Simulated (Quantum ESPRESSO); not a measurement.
## Worked example: self-consistent single point of SrSeO4 (P1, 24 atoms in the cell) in Quantum ESPRESSO

Method: LDA (PZ), GBRV 1.5 ultrasoft (LDA) pseudopotentials (plane waves; Quantum ESPRESSO 7.5).

Input:

```fortran
&CONTROL
    calculation = 'scf'
    prefix = 'srseo4'
    outdir = './out'
    pseudo_dir = './'
    verbosity = 'high'
    tprnfor = .true.
    tstress = .true.
/
&SYSTEM
    ibrav = 0
    celldm(1) = 12.999010272
    nat = 24
    ntyp = 3
    ecutwfc = 40
    ecutrho = 200
    occupations = 'smearing'
    smearing = 'gaussian'
    degauss = 0.000734986
/
&ELECTRONS
    conv_thr = 1.0d-8
/
ATOMIC_SPECIES
Sr    87.6200  sr_lda_v1.uspp.F.UPF
Se    78.9710  se_lda_v1.uspp.F.UPF
O     15.9990  o_lda_v1.2.uspp.F.UPF
ATOMIC_POSITIONS {crystal}
Sr    0.175099000    0.655493000    0.281383000
Sr    0.819548000    0.346628000    0.727892000
Sr    0.826315000    0.150928000    0.212896000
Sr    0.163272000    0.845366000    0.780964000
Se    0.686371000    0.664279000    0.296776000
Se    0.302946000    0.328621000    0.695043000
Se    0.312065000    0.166445000    0.199614000
Se    0.696317000    0.841018000    0.815769000
O     0.409003000    0.713275000    0.114674000
O     0.600035000    0.284482000    0.878638000
O     0.598887000    0.218002000    0.380171000
O     0.393376000    0.786604000    0.616781000
O     0.683671000    0.608283000    0.488714000
O     0.322627000    0.392554000    0.514238000
O     0.331053000    0.106936000    0.018904000
O     0.680125000    0.889227000    0.989060000
O     0.809441000    0.999384000    0.756956000
O     0.190073000    0.007295000    0.243867000
O     0.188576000    0.495747000    0.751246000
O     0.808483000    0.498990000    0.243500000
O     0.877668000    0.661761000    0.880866000
O     0.117303000    0.344539000    0.118467000
O     0.120736000    0.162430000    0.608788000
O     0.887010000    0.831713000    0.384792000
K_POINTS {automatic}
3 3 3  0 0 0
CELL_PARAMETERS {alat}
   1.000000000     0.000000000     0.000000000
   0.000000000     1.070056027     0.000000000
  -0.761274238     0.000000000     1.005866011
```

Log, with long lists cut:

```
     G-vector sticks info
     --------------------
     sticks:   dense  smooth     PW     G-vecs:    dense   smooth      PW
     Sum        2889    2305    643               112969    80689   11935

     bravais-lattice index     =            0
     lattice parameter (alat)  =      12.9990  a.u.
     unit-cell volume          =    2364.1635 (a.u.)^3
     number of atoms/cell      =           24
     number of atomic types    =            3
     number of electrons       =       160.00
     number of Kohn-Sham states=           96
     kinetic-energy cutoff     =      40.0000  Ry
     charge density cutoff     =     200.0000  Ry
     scf convergence threshold =      1.0E-08
     mixing beta               =       0.7000
     number of iterations used =            8  plain     mixing
     Exchange-correlation= SLA  PZ   NOGX NOGC
                           (   1   1   0   0   0   0   0)

     crystal axes: (cart. coord. in units of alat)
               a(1) = (   1.000000   0.000000   0.000000 )
               a(2) = (   0.000000   1.070056   0.000000 )
               a(3) = (  -0.761274   0.000000   1.005866 )

     reciprocal axes: (cart. coord. in units 2 pi/alat)
               b(1) = (  1.000000 -0.000000  0.756835 )
               b(2) = (  0.000000  0.934531 -0.000000 )
               b(3) = (  0.000000  0.000000  0.994168 )

     ./sr_lda_v1.uspp.F.UPF
     Pseudo is Ultrasoft + core correction, Zval = 10.0
     Using radial grid of  883 points,  6 beta functions with:
     Q(r) pseudized with  6 coefficients,  rinner =    1.400   1.400   1.400
                                                       1.400   1.400

     ./se_lda_v1.uspp.F.UPF
     Pseudo is Ultrasoft + core correction, Zval =  6.0
     Using radial grid of  877 points,  6 beta functions with:
     Q(r) pseudized with  8 coefficients,  rinner =    1.300   1.300   1.300
                                                       1.300   1.300

   [... lines left out ...]
        k(    3) = (   0.0000000   0.3115102   0.0000000), wk =   0.1481481
        k(    4) = (   0.0000000   0.3115102   0.3313894), wk =   0.1481481
        k(    5) = (   0.3333333   0.0000000   0.2522782), wk =   0.1481481
        k(    6) = (   0.3333333   0.0000000   0.5836676), wk =   0.1481481
        k(    7) = (   0.3333333   0.0000000  -0.0791112), wk =   0.1481481
        k(    8) = (   0.3333333   0.3115102   0.2522782), wk =   0.1481481
        k(    9) = (   0.3333333   0.3115102   0.5836676), wk =   0.1481481
        k(   10) = (   0.3333333   0.3115102  -0.0791112), wk =   0.1481481
        k(   11) = (   0.0000000   0.3115102  -0.3313894), wk =   0.1481481
        k(   12) = (  -0.3333333   0.3115102  -0.2522782), wk =   0.1481481
        k(   13) = (  -0.3333333   0.3115102  -0.5836676), wk =   0.1481481
        k(   14) = (  -0.3333333   0.3115102   0.0791112), wk =   0.1481481

     Dense  grid:   112969 G-vectors     FFT dimensions: (  60,  64,  75)

     Smooth grid:    80689 G-vectors     FFT dimensions: (  54,  60,  72)

     Initial potential from superposition of free atoms

     starting charge     159.8916, renormalised to     160.0000

     negative rho (up, down):  2.541E-01 0.000E+00
     Self-consistent Calculation

     iteration #  1     ecut=    40.00 Ry     beta= 0.70
     Davidson diagonalization with overlap

---- Real-time Memory Report at c_bands before calling an iterative solver
           403 MiB given to the printing process from OS
           365 MiB allocation reported by mallinfo(arena+hblkhd)
------------------
     ethr =  1.00E-02,  avg # of iterations =  2.0

     negative rho (up, down):  2.579E-01 0.000E+00

     total energy              =    -967.29450334 Ry
     estimated scf accuracy    <       7.07001058 Ry

     iteration #  2     ecut=    40.00 Ry     beta= 0.70
     Davidson diagonalization with overlap

---- Real-time Memory Report at c_bands before calling an iterative solver
           708 MiB given to the printing process from OS
           408 MiB allocation reported by mallinfo(arena+hblkhd)
------------------
     ethr =  4.42E-03,  avg # of iterations =  3.0

     negative rho (up, down):  2.605E-01 0.000E+00

     total energy              =    -969.03531557 Ry
   [... lines left out ...]
     estimated scf accuracy    <       0.15439336 Ry

   [... 8 blocks of this kind left out ...]

     iteration # 12     ecut=    40.00 Ry     beta= 0.70
     Davidson diagonalization with overlap

---- Real-time Memory Report at c_bands before calling an iterative solver
           752 MiB given to the printing process from OS
           427 MiB allocation reported by mallinfo(arena+hblkhd)
------------------
     ethr =  1.01E-10,  avg # of iterations =  3.6

     negative rho (up, down):  2.635E-01 0.000E+00

     total energy              =    -970.80521129 Ry
     estimated scf accuracy    <       0.00000004 Ry

     iteration # 13     ecut=    40.00 Ry     beta= 0.70
     Davidson diagonalization with overlap

---- Real-time Memory Report at c_bands before calling an iterative solver
           752 MiB given to the printing process from OS
           427 MiB allocation reported by mallinfo(arena+hblkhd)
------------------
     ethr =  2.23E-11,  avg # of iterations =  3.8

     negative rho (up, down):  2.635E-01 0.000E+00
     End of self-consistent calculation

          k = 0.0000 0.0000 0.0000 ( 10079 PWs)   bands (ev):

   -27.3011 -27.2234 -27.1768 -27.1319 -16.5555 -16.4224 -16.3644 -16.2124
   -13.4771 -13.2644 -13.2496 -13.1862 -12.9630 -12.7721 -12.5842 -12.4873
   -12.4036 -12.1507 -12.0416 -11.9141  -9.3733  -9.3383  -9.3276  -9.2758
    -9.2514  -9.2239  -9.1933  -9.1759  -9.1406  -9.1225  -9.0438  -8.9975
    -5.0092  -4.5543  -4.5143  -4.3584  -1.2142  -1.0684  -1.0463  -1.0211
    -0.7914  -0.7310  -0.6360  -0.6058  -0.4719  -0.4235  -0.2909  -0.0467
     1.7641   1.8443   1.9082   1.9731   2.0460   2.1714   2.2085   2.3219
     2.3825   2.4546   2.4945   2.6804   2.8140   2.9078   2.9406   3.0814
     3.2441   3.2926   3.3728   3.4782   3.5396   3.6260   3.7027   3.7655
     3.7897   3.8492   4.0183   4.1119   4.1526   4.2111   4.3619   4.4674
     7.7198   8.8079   8.9555   9.1865  10.9131  11.0303  11.1202  11.2768
    11.4312  11.5899  11.7005  11.7726  11.8999  11.9228  12.2836  12.4580

     occupation numbers
     1.0000   1.0000   1.0000   1.0000   1.0000   1.0000   1.0000   1.0000
     1.0000   1.0000   1.0000   1.0000   1.0000   1.0000   1.0000   1.0000
     1.0000   1.0000   1.0000   1.0000   1.0000   1.0000   1.0000   1.0000
     1.0000   1.0000   1.0000   1.0000   1.0000   1.0000   1.0000   1.0000
     1.0000   1.0000   1.0000   1.0000   1.0000   1.0000   1.0000   1.0000
     1.0000   1.0000   1.0000   1.0000   1.0000   1.0000   1.0000   1.0000
     1.0000   1.0000   1.0000   1.0000   1.0000   1.0000   1.0000   1.0000
     1.0000   1.0000   1.0000   1.0000   1.0000   1.0000   1.0000   1.0000
     1.0000   1.0000   1.0000   1.0000   1.0000   1.0000   1.0000   1.0000
     1.0000   1.0000   1.0000   1.0000   1.0000   1.0000   1.0000   1.0000
     0.0000   0.0000   0.0000   0.0000   0.0000   0.0000   0.0000   0.0000
     0.0000   0.0000   0.0000   0.0000   0.0000   0.0000   0.0000   0.0000

          k = 0.0000 0.0000 0.3314 ( 10066 PWs)   bands (ev):

   -27.3009 -27.2234 -27.1767 -27.1321 -16.5486 -16.4211 -16.3843 -16.2205
   -13.4726 -13.2658 -13.2154 -13.1671 -12.9588 -12.7615 -12.6017 -12.5114
   [... lines left out ...]
     the Fermi energy is     7.5927 ev
!    total energy              =    -970.80521142 Ry
   [... lines left out ...]
     atom   13 type  3   force =     0.02749817    0.02149331   -0.07287877
     atom   14 type  3   force =    -0.03254413   -0.02150894    0.05161111
     atom   15 type  3   force =    -0.03124939    0.01596705    0.03624401
     atom   16 type  3   force =    -0.03152141    0.01274462    0.03558435
     atom   17 type  3   force =     0.00625481    0.00984673    0.00675080
     atom   18 type  3   force =    -0.03195253   -0.03735340    0.01199575
     atom   19 type  3   force =     0.01861229   -0.04340236   -0.00572614
     atom   20 type  3   force =    -0.03225825    0.03762158    0.00701265
     atom   21 type  3   force =     0.00478178    0.01138149    0.01417495
     atom   22 type  3   force =     0.01820377   -0.03224758    0.00744976
     atom   23 type  3   force =    -0.07340295   -0.10400369   -0.02892987
     atom   24 type  3   force =     0.00945055    0.02178290   -0.00923464

     Total force =     0.407659     Total SCF correction =     0.000171

     negative rho (up, down):  2.635E-01 0.000E+00
          total   stress  (Ry/bohr**3)                   (kbar)     P=      -50.59
  -0.00033741   0.00012643   0.00000673          -49.63       18.60        0.99
   0.00012643  -0.00020023   0.00001944           18.60      -29.45        2.86
   0.00000673   0.00001944  -0.00049399            0.99        2.86      -72.67

   JOB DONE.
```

The run converged in 13 iterations.

The starting cell comes from a database of computed structures (which also holds hypothetical and non-ambient phases and stackings), without a prior relaxation at this level. Its atoms were displaced at random from the sites of space group no. 14. With a pressure of about -5 GPa the cell is away from its equilibrium volume at this level. Forces in this geometry exceed 1 eV/Å.

Cost on one core of a shared machine: roughly 8 min.
